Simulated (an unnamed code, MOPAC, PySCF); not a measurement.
Isomers of CH5BOS: 1 is CB(O)S, 2 is CSBO; one conformer of each (the lowest of an xTB search), B3LYP-D3(BJ)/def2-TZVP minima.
Isomer 1 (charge 0, multiplicity 1):
```xyz
9

C     -1.03827    -0.34018    -0.09727
B      0.31534     0.37373     0.23908
O      0.31170     1.70922     0.50614
S      1.91979    -0.51751     0.29219
H     -1.25532    -1.12969     0.62753
H     -0.99781    -0.82290    -1.07734
H     -1.87181     0.36349    -0.09559
H      1.16963     2.09723     0.70845
H      1.44674    -1.73339    -0.01987
```
Isomer 2 (charge 0, multiplicity 1):
```xyz
9

C     -1.589     0.076    -0.057
S      0.038     0.541    -0.749
B      1.183    -0.182     0.448
O      2.528    -0.059     0.316
H     -1.651    -1.001     0.077
H     -1.758     0.581     0.890
H     -2.342     0.393    -0.775
H      0.769    -0.790     1.386
H      2.822     0.441    -0.454
```

No zero-point or thermal terms.

Rows in 3-21G carry no dispersion term and start afresh at each structure. The state reached by PM3 isn't checked.

The values were computed with the unnamed code (Gaussian orbitals); MOPAC for PM3 (differences of heats of formation); PySCF for 3-21G rows, the dispersion terms. Each number belongs to the level named beside it.

One of these levels gives 10.89 kcal/mol for the electronic energy of isomer 2 less that of isomer 1. Which one is it?
A. PM3
B. BLYP-D4/def2-TZVPP
C. HF/3-21G

A, PM3. The others give 15.40 (HF/3-21G), 12.91 (BLYP-D4/def2-TZVPP)

The unnamed code is a quantum-chemistry and plane-wave program.
